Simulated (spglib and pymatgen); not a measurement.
K$_{2}$Zn(GeO$_{3}$)$_{2}$: a form to analyse

```cif
data_Ge8K8O24Zn4
_chemical_formula_sum 'K8 Zn4 Ge8 O24'
_space_group_name_H-M_alt 'C2221'
_space_group_IT_number 20
_space_group_name_Hall 'C 2c 2'
_cell_length_a 6.51075
_cell_length_b 9.90599
_cell_length_c 11.06503
_cell_angle_alpha 90.000
_cell_angle_beta 90.000
_cell_angle_gamma 90.000
loop_
_atom_site_label
_atom_site_type_symbol
_atom_site_symmetry_multiplicity
_atom_site_Wyckoff_symbol
_atom_site_fract_x
_atom_site_fract_y
_atom_site_fract_z
_atom_site_occupancy
K1 K 8 c 0.10702 0.67669 0.07301 1
Zn1 Zn 4 b 0.00000 0.30881 0.25000 1
Ge1 Ge 8 c 0.15606 0.01809 0.13775 1
O1 O 8 c 0.20414 0.18848 0.16766 1
O2 O 8 c 0.12305 0.41830 0.38019 1
O3 O 4 a 0.00300 0.00000 0.00000 1
O4 O 4 b 0.00000 0.06214 0.75000 1
```

Task: Which lines does a powder of this crystal give with Cu Kα radiation (λ = 1.54184 Å)?

Result: Simulated powder pattern, Cu Kα, λ = 1.54184 Å (kinematic, ideal powder, no thermal factors, no anomalous dispersion; the 30 strongest lines at most, above 1 %, up to 2θ = 90°):

| 2θ (°) | d (Å) | I/Imax (%) | hkl |
|---|---|---|---|
| 16.02 | 5.533 | 12 | (002) |
| 16.29 | 5.441 | 12 | (110) |
| 17.91 | 4.953 | 11 | (020) |
| 18.17 | 4.882 | 100 | (111) |
| 28.58 | 3.123 | 35 | (201) |
| 29.25 | 3.053 | 89 | (113) |
| 30.21 | 2.958 | 20 | (023) |
| 30.35 | 2.945 | 67 | (130) |
| 31.43 | 2.846 | 29 | (131) |
| 33.93 | 2.642 | 15 | (221) |
| 36.44 | 2.466 | 13 | (114) |
| 36.82 | 2.441 | 27 | (222) |
| 36.83 | 2.441 | 8.2 | (203) |
| 37.23 | 2.415 | 20 | (024) |
| 39.14 | 2.301 | 17 | (133) |
| 41.24 | 2.189 | 18 | (223) |
| 42.65 | 2.120 | 7.5 | (310) |
| 42.90 | 2.108 | 14 | (204) |
| 45.84 | 1.980 | 8.4 | (312) |
| 51.03 | 1.790 | 10 | (331) |
| 51.67 | 1.769 | 7.9 | (135) |
| 52.65 | 1.738 | 13 | (243) |
| 54.43 | 1.686 | 12 | (153) |
| 54.54 | 1.683 | 9.1 | (314) |
| 59.08 | 1.564 | 7.4 | (154) |
| 61.04 | 1.518 | 10 | (117) |
| 61.10 | 1.517 | 16 | (334) |
| 63.76 | 1.460 | 11 | (261) |
| 66.67 | 1.403 | 7.6 | (404) |
| 68.67 | 1.367 | 7.4 | (227) |

The structure is the DFT-relaxed one (GGA, GGA+U or r2SCAN) of Materials Project entry mp-560398. Analysis: spglib and pymatgen, 0.01 Å.
